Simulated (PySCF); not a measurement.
Gas-phase reaction: AlCl3 + O → AlOCl + 2 Cl

Computed with PySCF and rigid-rotor harmonic-oscillator thermochemistry at 1 bar. The comparison is the NASA 1993 polynomial table, which mixes measured and estimated data. After a fit of one offset per element over all species, the range-separated, M06-2X, PBE0/def2-QZVP and CCSD(T)/def2-TZVPP enthalpies, where run, lie to one side of the table for AlOCl (+112 kJ/mol): a fault of the table's entry, another state or a shared error of the levels is possible; this was not checked at source. † marks an energy on the PBE0/def2-TZVP geometry and frequencies; other levels use their own. CCSD(T) freezes the core. Open shells (unrestricted): O (multiplicity 3), Cl (multiplicity 2); the rest are closed-shell singlets. Spin-orbit splitting is ignored; it lowers the true energy and changes the entropy of O, Cl. For this reaction the table lies outside the span of B3LYP, CCSD(T), M06-2X, MP2, PBE0, r2SCAN, ωB97M-V, ωB97X-V in their largest bases here; which side is off was not settled. CCSD(T) isn't extrapolated to the basis-set limit. The table's entry may be an old estimate for AlCl3, AlOCl (not checked at source). Warning, large T1 diagnostic: AlOCl (CCSD(T)/def2-SVP†).

PBE/def2-SVP gives ΔH°(298 K) = 331.1 kJ.

**Question.** What does CCSD(T)/def2-SVP† give, and where does the table lie?

**Answer.** CCSD(T)/def2-SVP†: 363.4 kJ. Table: 229.9 kJ.
